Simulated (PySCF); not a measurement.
CH6SSiZn, SMILES [Zn]([SiH3])[S]C. Atoms are numbered in the order given.

```xyz
10

Zn     0.2779     0.1104     0.1364
S     -0.1887    -0.5405    -1.8915
C     -1.9589    -0.9519    -1.6690
H     -2.1090    -1.7579    -0.9356
H     -2.3359    -1.3050    -2.6395
H     -2.5552    -0.0758    -1.3743
Si     0.7699     0.8061     2.3290
H      0.1746    -0.1177     3.3444
H      0.2369     2.1753     2.6100
H      2.2450     0.8439     2.5750
```

Geometry optimised at ωB97X-D3(BJ)/def2-SVP. The structure was generated by enumeration; whether it is a known compound was not checked. One conformer was computed; it need not be the lowest.

Calculation: TDDFT-PBE/def2-SVPD (PySCF).

Vertical excitations. The molecule is in vacuum.

Computed lowest excited states:
```tsv
state	energy (eV)	λ (nm)	f	main pairs
S1	3.61	343	0.000	HOMO→LUMO 100 %
S2	4.24	292	0.029	HOMO→LUMO+1 90 %
S3	4.42	281	0.014	HOMO→LUMO+2 100 %
S4	4.53	274	0.013	HOMO−1→LUMO 92 %
S5	4.89	254	0.005	HOMO−1→LUMO+1 98 %
S6	5.66	219	0.062	HOMO→LUMO+3 83 %
S7	5.68	218	0.452	HOMO−1→LUMO+2 74 %, HOMO→LUMO+3 12 %
S8	5.87	211	0.003	HOMO→LUMO+4 96 %
S9	6.11	203	0.034	HOMO−2→LUMO 79 %, HOMO−1→LUMO+3 14 %
S10	6.23	199	0.018	HOMO→LUMO+5 94 %
T1	3.51	353	0	HOMO→LUMO 100 %
T2	3.77	329	0	HOMO→LUMO+1 99 %
T3	4.14	300	0	HOMO−1→LUMO 98 %
T4	4.16	298	0	HOMO→LUMO+2 98 %
```
Triplets are in the Tamm–Dancoff approximation, which puts them higher than full response would, so one can lie above its singlet here.
